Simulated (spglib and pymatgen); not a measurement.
Space group P4/mbm (No. 127); a = b = 5.351 Å, c = 6.427 Å, α = β = γ = 90.00°

```
atom  site  symmetry       x       y       z
----  ----  --------  ------  ------  ------
Rb      2c      m.mm  0.0000  0.5000  0.5000
Fe      2a     4/m..  0.0000  0.0000  0.0000
F       4e       4..  0.0000  0.0000  0.2938
F       4g      m.2m  0.1832  0.3168  0.0000
```

### Question
List all atoms of the conventional cell.

### Answer
12 atoms, in fractional coordinates:

| atom | x | y | z |
|---|---|---|---|
| Rb | 0.0000 | 0.5000 | 0.5000 |
| Rb | 0.5000 | 0.0000 | 0.5000 |
| Fe | 0.0000 | 0.0000 | 0.0000 |
| Fe | 0.5000 | 0.5000 | 0.0000 |
| F | 0.0000 | 0.0000 | 0.2938 |
| F | 0.0000 | 0.0000 | 0.7062 |
| F | 0.5000 | 0.5000 | 0.2938 |
| F | 0.5000 | 0.5000 | 0.7062 |
| F | 0.1832 | 0.3168 | 0.0000 |
| F | 0.3168 | 0.8168 | 0.0000 |
| F | 0.6832 | 0.1832 | 0.0000 |
| F | 0.8168 | 0.6832 | 0.0000 |

The structure is the DFT-relaxed one (GGA, GGA+U or r2SCAN) of Materials Project entry mp-556927. (spglib and pymatgen; tolerance 0.01 Å.)
